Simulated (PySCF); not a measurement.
Gas-phase reaction: 4 SiCl₃F + SiF₂ ⇌ 3 SiCl₄ + 2 SiF₃

Energies from PySCF, thermal terms from the rigid-rotor harmonic-oscillator model, ideal gas at 1 bar. † marks an energy on the PBE0/def2-TZVP geometry and frequencies; other levels use their own. CCSD(T) freezes the core. 6-31G* has spherical d functions here. Open shells (unrestricted): SiF₃ (multiplicity 2); the rest are closed-shell singlets. B3LYP is the form with VWN-RPA correlation. CCSD(T) isn't extrapolated to the basis-set limit.

B3LYP/6-31G* gives ΔH°(298 K) = 264 kJ.

Problem. What do CCSD(T)/def2-SVP†, PBE0/def2-QZVP†, HF/def2-TZVP† give?

Solution. CCSD(T)/def2-SVP†: 246 kJ; PBE0/def2-QZVP†: 209 kJ; HF/def2-TZVP†: 159 kJ. For scale, ΔH°(298 K) is 264 kJ at this level, 263 kJ at ωB97M-V/def2-TZVP†, and runs from 159 to 264 kJ over the 20 levels computed († marks an energy on the PBE0/def2-TZVP geometry).
